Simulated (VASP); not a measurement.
# Lattice of Li2Pt across functionals and dispersion corrections

How close do the usual functionals, with and without dispersion, come to the cell of Li2Pt? The levels: PBEsol, LDA, PBE, r2SCAN and PBEsol + D3(BJ). The start is a cell from a database of measured crystal structures.

Program: VASP 6.6.1. Level of theory: PBEsol; plane waves and PAW (Li_sv, Pt), in the first sound run; inputs show where later runs differ. Results are calculated unless marked as measured.

**1. Starting point**

Before any relaxation, the start is as follows. It takes space group P6/mmm (No. 191, hexagonal). The conventional cell has a = 4.186 Å, b = 4.186 Å, c = 2.661 Å, α = 90.00°, β = 90.00°, γ = 120.00°. Nearest to Li lie 5 Li at 2.42 to 2.66 Å and 6 Pt at 2.76 Å. Nearest to Pt lie 2 Pt at 2.66 Å and 12 Li at 2.76 Å. Farther neighbours are not listed.

As a file:

```cif
data_structure
_symmetry_space_group_name_H-M 'P6/mmm'
_symmetry_Int_Tables_number 191
_cell_length_a 4.1860
_cell_length_b 4.1860
_cell_length_c 2.6610
_cell_angle_alpha 90.000
_cell_angle_beta 90.000
_cell_angle_gamma 120.000
_cell_volume 40.38
loop_
_atom_site_label
_atom_site_type_symbol
_atom_site_symmetry_multiplicity
_atom_site_Wyckoff_symbol
_atom_site_fract_x
_atom_site_fract_y
_atom_site_fract_z
_atom_site_occupancy
Li1 Li 2 d 0.33333 0.66667 0.50000 1
Pt1 Pt 1 a 0.00000 0.00000 0.00000 1
```

**2. Relaxation with PBEsol**

The start need not lie at this functional's minimum. ISIF = 3 frees volume, shape and positions, and EDIFFG sets the threshold on forces and stress at which the search stops. PBEsol restores the gradient expansion of exchange and is tuned for the cells of solids.

INCAR

```
SYSTEM = Li2Pt
PREC = Accurate
ENCUT = 700
EDIFF = 1E-06
NELM = 100
ISMEAR = -1
SIGMA = 0.05
LREAL = .FALSE.
ALGO = Normal
GGA = PS
NBANDS = 14
LASPH = .TRUE.
LORBIT = 11
LWAVE = .FALSE.
LCHARG = .FALSE.
KPAR = 2
IBRION = 2
NSW = 60
ISIF = 3
EDIFFG = -0.01
```

POSCAR

```
Li2Pt
1.0
    4.1860000000      0.0000000000      0.0000000000
   -2.0930000000      3.6251823402      0.0000000000
    0.0000000000      0.0000000000      2.6610000000
Li Pt
2 1
Direct
    0.3333333333      0.6666666667      0.5000000000
    0.6666666667      0.3333333333      0.5000000000
    0.0000000000      0.0000000000      0.0000000000
```

KPOINTS

```
Automatic mesh
0
Gamma
5 5 7
0 0 0
```

Potentials, in the order of the species: Li_sv and Pt (PBE family, release 64).

On the command line:

```
$ mpirun -np 2 vasp_std
```

The program printed:

```text
[banner, memory and clock lines left out]
running    2 mpi-ranks, on    1 nodes
 distrk:  each k-point on    1 cores,    2 groups
 distr:  one band on    1 cores,    1 groups

 POSCAR found type information on POSCAR LiPt
 POSCAR found :  2 types and       3 ions
|                                                                             |
|               ----> ADVICE to this user running VASP <----                  |
|                                                                             |
|     You enforced a specific xc type in the INCAR file but a different       |
|     [... a line on the potential file left out ...]
|     I HOPE YOU KNOW WHAT YOU ARE DOING!                                     |
|                                                                             |

 LDA part: xc-table for (Slater+PW92), standard interpolation
 POSCAR, INCAR and KPOINTS ok, starting setup
 FFT: planning ... GRIDC
 FFT: planning ... GRID_SOFT
 FFT: planning ... GRID
 WAVECAR not read
 entering main loop
       N       E                     dE             d eps       ncg     rms          rms(c)
DAV:   1     0.874228046611E+02    0.87423E+02   -0.88971E+03   560   0.146E+03
DAV:   2    -0.525578966871E+01   -0.92679E+02   -0.84143E+02   650   0.290E+02
DAV:   3    -0.129319671883E+02   -0.76762E+01   -0.74931E+01  1084   0.544E+01
DAV:   4    -0.130439839049E+02   -0.11202E+00   -0.11185E+00   626   0.938E+00
DAV:   5    -0.130463735113E+02   -0.23896E-02   -0.23894E-02   834   0.969E-01    0.772E+00
DAV:   6    -0.124668694235E+02    0.57950E+00   -0.32507E+00   614   0.152E+01    0.271E+00
DAV:   7    -0.122795464201E+02    0.18732E+00   -0.39407E-01   602   0.558E+00    0.997E-01
DAV:   8    -0.122659540514E+02    0.13592E-01   -0.20456E-02   812   0.103E+00    0.477E-01
DAV:   9    -0.122635245146E+02    0.24295E-02   -0.85428E-03   780   0.733E-01    0.880E-02
DAV:  10    -0.122635779013E+02   -0.53387E-04   -0.15832E-04   738   0.114E-01    0.282E-02
DAV:  11    -0.122635792430E+02   -0.13417E-05   -0.33852E-05   694   0.537E-02    0.387E-03
DAV:  12    -0.122635792082E+02    0.34802E-07   -0.95266E-07   590   0.108E-02
   1 F= -.12263579E+02 E0= -.12254542E+02  d E =-.122636E+02
 curvature:   0.00 expect dE= 0.000E+00 dE for cont linesearch  0.000E+00
 trial: gam= 0.00000 g(F)=  0.284E-47 g(S)=  0.158E-01 ort = 0.000E+00 (trialstep = 0.100E+01)
 search vector abs. value=  0.158E-01
 bond charge predicted
       N       E                     dE             d eps       ncg     rms          rms(c)
DAV:   1    -0.123272042538E+02   -0.63625E-01   -0.13779E+00   578   0.108E+01    0.165E+00
DAV:   2    -0.122812242829E+02    0.45980E-01   -0.19471E-01   664   0.401E+00    0.733E-01
DAV:   3    -0.122742607145E+02    0.69636E-02   -0.13788E-02   640   0.112E+00    0.357E-01
DAV:   4    -0.122733991007E+02    0.86161E-03   -0.18449E-03   756   0.316E-01    0.105E-01
DAV:   5    -0.122734571068E+02   -0.58006E-04   -0.55708E-04   812   0.138E-01    0.297E-02
DAV:   6    -0.122734590237E+02   -0.19169E-05   -0.28576E-05   734   0.484E-02    0.777E-03
DAV:   7    -0.122734591649E+02   -0.14121E-06   -0.25797E-06   640   0.133E-02
   2 F= -.12273459E+02 E0= -.12265100E+02  d E =-.987996E-02
[...]
3 F= -.12273864E+02 E0= -.12265891E+02  d E =-.102851E-01
[...]
4 F= -.12275818E+02 E0= -.12268624E+02  d E =-.195379E-02
[...]
5 F= -.12276435E+02 E0= -.12269921E+02  d E =-.257055E-02
[...]
6 F= -.12276437E+02 E0= -.12269978E+02  d E =-.257286E-02
[...]
7 F= -.12276602E+02 E0= -.12269917E+02  d E =-.164596E-03
 trial-energy change:   -0.000165  1 .order   -0.000175   -0.000558    0.000207
 step:   0.8845(harm=  0.9063)  dis= 0.00000  next Energy=   -12.276632 (dE=-0.195E-03)
 bond charge predicted
       N       E                     dE             d eps       ncg     rms          rms(c)
DAV:   1    -0.122770165978E+02   -0.41498E-03   -0.53100E-03   566   0.681E-01    0.128E-01
DAV:   2    -0.122766747590E+02    0.34184E-03   -0.14960E-03   646   0.348E-01    0.543E-02
DAV:   3    -0.122766391855E+02    0.35573E-04   -0.80037E-05   622   0.860E-02    0.256E-02
DAV:   4    -0.122766360932E+02    0.30923E-05   -0.10139E-05   804   0.218E-02    0.385E-03
DAV:   5    -0.122766363016E+02   -0.20832E-06   -0.29762E-06   608   0.120E-02
   8 F= -.12276636E+02 E0= -.12270017E+02  d E =-.199106E-03
 curvature:  -0.46 expect dE=-0.379E-06 dE for cont linesearch -0.111E-06
 trial: gam=-0.01724 g(F)=  0.170E-46 g(S)=  0.831E-06 ort = 0.105E-04 (trialstep = 0.117E+01)
 search vector abs. value=  0.604E-06
 reached required accuracy - stopping structural energy minimisation
```

Wall time 69 s (2 MPI ranks of AMD EPYC 7571, shared host); peak memory 0.32 GiB.

The logs omit lines about the potential files and the build; timing stands in the text.

From OUTCAR (step 2):

```text
ion  position               nearest neighbor table
   1  0.333  0.667  0.500-   2 2.42   2 2.42   2 2.42   3 2.76   3 2.76   3 2.76   3 2.76   3 2.76
                             3 2.76
   2  0.667  0.333  0.500-   1 2.42   1 2.42   1 2.42   3 2.76   3 2.76   3 2.76   3 2.76   3 2.76
                             3 2.76
   3  0.000  0.000  0.000-   1 2.76   2 2.76   1 2.76   2 2.76   1 2.76   1 2.76   2 2.76   2 2.76
                             2 2.76   2 2.76   1 2.76   1 2.76

  LATTYP: Found a hexagonal cell.
 ALAT       =     4.1860000000
 C/A-ratio  =     0.6356903966

 Subroutine GETGRP returns: Found 24 space group operations
 (whereof 24 operations were pure point group operations)

The static configuration has the point symmetry D_6h.

 Found     20 irreducible k-points:

   k-points           NKPTS =     20   k-points in BZ     NKDIM =     20   number of bands    NBANDS=     14

   dimension x,y,z NGX =    36 NGY =   36 NGZ =   24
   dimension x,y,z NGXF=    72 NGYF=   72 NGZF=   48

   ENCUT  =  700.0 eV  51.45 Ry    7.17 a.u.   9.03  9.03  5.74*2*pi/ulx,y,z

   NELECT =      16.0000    total number of electrons

 k-points in reciprocal lattice and weights: Automatic mesh
   0.00000000  0.00000000  0.00000000       0.006
   0.20000000 -0.00000000  0.00000000       0.034
   0.40000000 -0.00000000  0.00000000       0.034
   0.20000000  0.20000000  0.00000000       0.034
   0.40000000  0.20000000  0.00000000       0.034
   0.00000000  0.00000000  0.14285714       0.011
   0.20000000 -0.00000000  0.14285714       0.069
   0.40000000 -0.00000000  0.14285714       0.069
   0.20000000  0.20000000  0.14285714       0.069
[...]
0.20000000  0.20000000  0.42857143       0.069
   0.40000000  0.20000000  0.42857143       0.069

 average (electrostatic) potential at core
       1 -59.0838       2 -59.0838       3 -68.0457

 E-fermi :   5.2458

 k-point     1 :       0.0000    0.0000    0.0000
  band No.  band energies     occupation
    ...
      4       0.4632      2.00000
      5       1.7710      2.00000
      6       1.7710      2.00000
      7       4.5975      2.00000
      8       4.5975      2.00000
      9       8.7560      0.00000
     10       8.7561      0.00000
     11      11.4500      0.00000
     12      11.4500      0.00000
     13      14.1731      0.00000
    ...

 k-point     2 :       0.2000   -0.0000    0.0000
  band No.  band energies     occupation
    ...
      4       0.6427      2.00000
      5       1.7922      2.00000
      6       2.0368      2.00000
      7       4.5610      2.00000
      8       4.5903      2.00000
      9       6.6087      0.00000
     10       7.3693      0.00000
     11      12.3426      0.00000
     12      13.2580      0.00000
     13      14.9846      0.00000
    ...

 k-point     3 :       0.4000   -0.0000    0.0000
  band No.  band energies     occupation
    ...
      5       2.2285      2.00000
      6       2.6364      2.00000
      7       3.9911      2.00000
      8       4.5036      2.00000
      9       4.5786      2.00000
     10       5.8152      0.00002
     11      12.5735      0.00000
     12      16.1490      0.00000
     13      16.8339      0.00000
     14      19.5381      0.00000

  Total        0.0050838      0.0050838      0.0000989      0.0000000      0.0000000      0.0000000
  in kB        0.2033266      0.2033266      0.0039537      0.0000000      0.0000000      0.0000000
  external PRESSURE =       0.1368689 kB  Pullay stress =       0.0000000 kB

  energy-cutoff  :      700.00
  volume of cell :       40.06
      direct lattice vectors                 reciprocal lattice vectors
     4.219403506  0.000000000  0.000000000     0.237000324  0.136832201  0.000000000
    -2.109701753  3.654110625 -0.000000000     0.000000000  0.273664402  0.000000000
     0.000000000 -0.000000000  2.598189595     0.000000000  0.000000000  0.384883383

 POSITION                                       TOTAL-FORCE (eV/Angst)
 -----------------------------------------------------------------------------------
     -0.00000      2.43607      1.29909        -0.000000      0.000000      0.000000
      2.10970      1.21804      1.29909         0.000000      0.000000     -0.000000
     -0.00000      0.00000     -0.00000        -0.000000     -0.000000     -0.000000
 -----------------------------------------------------------------------------------
    total drift:                                0.000000      0.000000     -0.000000

  FREE ENERGIE OF THE ION-ELECTRON SYSTEM (eV)
  ---------------------------------------------------
  free  energy   TOTEN  =       -12.2766363016 eV

  energy  without entropy=      -12.2633970959  energy(sigma->0) =      -12.27001670

 reached required accuracy - stopping structural energy minimisation

 total charge
# of ion       s       p       d       tot
------------------------------------------
    1        2.039   0.074   0.000   2.113
    2        2.039   0.074   0.000   2.113
    3        0.778   0.364   8.174   9.317
--------------------------------------------------
tot          4.856   0.513   8.174  13.543

[... 3 further parts left out ...]
```

CONTCAR:

```
Li2Pt
   1.00000000000000
     4.2194035055496979    0.0000000000000000    0.0000000000000000
    -2.1097017527748489    3.6541106245804968   -0.0000000000000000
     0.0000000000000000   -0.0000000000000000    2.5981895952264979
  Li              Pt
     2     1
Direct
     0.3333333332999970    0.6666666667000030    0.5000000000000000
     0.6666666667000030    0.3333333332999970    0.5000000000000000
     0.0000000000000000    0.0000000000000000    0.0000000000000000
```

The k-mesh is coarse for a metal. The PAW data sets were made with PBE, which is usual practice but a small mismatch for other functionals. The run keeps the 24 symmetry operations of its start, so it cannot find a distortion of lower symmetry.

Step by step:

```csv
step,energy less that of the first step (eV),largest force (eV/Å),pressure (GPa),volume (Å³)
1,0.0000,0.0000,-1.49,40.38
2,-0.0099,0.0000,0.26,39.65
3,-0.0103,0.0000,0.68,39.48
4,-0.0122,0.0000,0.51,39.70
5,-0.0129,0.0000,0.37,39.89
6,-0.0129,0.0000,0.34,39.91
7,-0.0130,0.0000,-0.12,40.12
8,-0.0131,0.0000,0.01,40.06
```

```csv
"conventional cell, symmetrised",before,after,change
a (Å),4.186,4.219,+0.8 %
b (Å),4.186,4.219,+0.8 %
c (Å),2.661,2.598,-2.4 %
volume (Å³/atom),13.46,13.35,-0.8 %
```

The relaxed structure:

```xyz
3
Lattice="4.2194 0.0000 0.0000 -2.1097 3.6541 0.0000 0.0000 0.0000 2.5982" Properties=species:S:1:pos:R:3 pbc="T T T"
Li    0.0000    2.4361    1.2991
Li    2.1097    1.2180    1.2991
Pt    0.0000    0.0000    0.0000
```

This step gave:

| Property | Result |
| --- | --- |
| electrons | 16 |
| bands | 14 |
| irreducible k-points | 20 |
| symmetry operations | 24 |
| free energy (TOTEN) | -12.28 eV |
| energy at zero smearing | -12.27 eV |
| Fermi energy | 5.246 eV |
| pressure | 0.01369 GPa |
| metallic | yes |
| SCF cycles over all ionic steps | 53 |

It ends with forces that vanish by symmetry and a pressure of 0.01 GPa. The volume lies -0.8 % from that of the database's start, which holds the thermal and zero-point expansion of its experiment. The conventional cell has a = 4.219 and c = 2.598 Å.

[end of part 1 of 3]

[Lines on the potential files, build, host, timing and source positions are cut from VASP's logs without a mark.]

[Logs are printed without paths, hosts, clocks, repeated set-up lines and the standing remarks that a program may print on its own settings, such as how far it seeks lower states.]

[Hosts, paths, dates, database ids (printed as entryN), source tags and the programs' standing remarks are cut or masked in the printed files.]

[A measured line is paired with the nearest computed mode of its activity, which favours agreement.]

[In band tables of VASP the shares of atoms and orbitals are scaled to a sum of 1 inside the atoms' spheres.]
